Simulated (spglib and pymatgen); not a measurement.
```cif
data_Ir2Mg4Ni2O12
_chemical_formula_sum 'Mg4 Ni2 Ir2 O12'
_space_group_name_H-M_alt 'P21/c'
_space_group_IT_number 14
_space_group_name_Hall '-P 2ybc'
_cell_length_a 5.10961
_cell_length_b 5.32234
_cell_length_c 9.10403
_cell_angle_alpha 90.000
_cell_angle_beta 124.095
_cell_angle_gamma 90.000
loop_
_atom_site_label
_atom_site_type_symbol
_atom_site_symmetry_multiplicity
_atom_site_Wyckoff_symbol
_atom_site_fract_x
_atom_site_fract_y
_atom_site_fract_z
_atom_site_occupancy
Mg1 Mg 4 e 0.23551 0.93582 0.24853 1
Ni1 Ni 2 c 0.00000 0.00000 0.50000 1
Ir1 Ir 2 b 0.50000 0.50000 0.50000 1
O1 O 4 e 0.60443 0.06829 0.24171 1
O2 O 4 e 0.88215 0.18108 0.07015 1
O3 O 4 e 0.25213 0.19134 0.42454 1
```

Problem. Decompose the zone-centre vibrations into irreducible representations and say which are IR or Raman active.

Solution. Point group 2/m, 20 atoms in the primitive cell, 60 modes. Γ = 12Ag + 12Bg + 18Au + 18Bu. Acoustic: Au + 2Bu. IR active: 17Au + 16Bu. Raman active: 12Ag + 12Bg. Silent: none. (Labels as in phonopy's character tables, standard setting.)

Problem. State what symmetry allows for the dielectric, piezoelectric and elastic tensors.

Solution. 
| Property | Result |
|---|---|
| Point group | 2/m |
| Centre of inversion | yes |
| Chiral (Sohncke) group | no |
| Spontaneous polarisation | forbidden |
| Dielectric tensor | 4 independent; non-zero ε11, ε22, ε33, ε13 |
| Piezoelectric tensor | all zero |
| Elastic tensor | 13 independent; non-zero C11, C12, C13, C15, C22, C23, C25, C33, C35, C44, C46, C55, C66 |

(Cartesian frame: b along y, a along x; Voigt indices.)

Structure: Materials Project mp-1345538, relaxed with DFT. By spglib and pymatgen, symprec 0.01 Å.
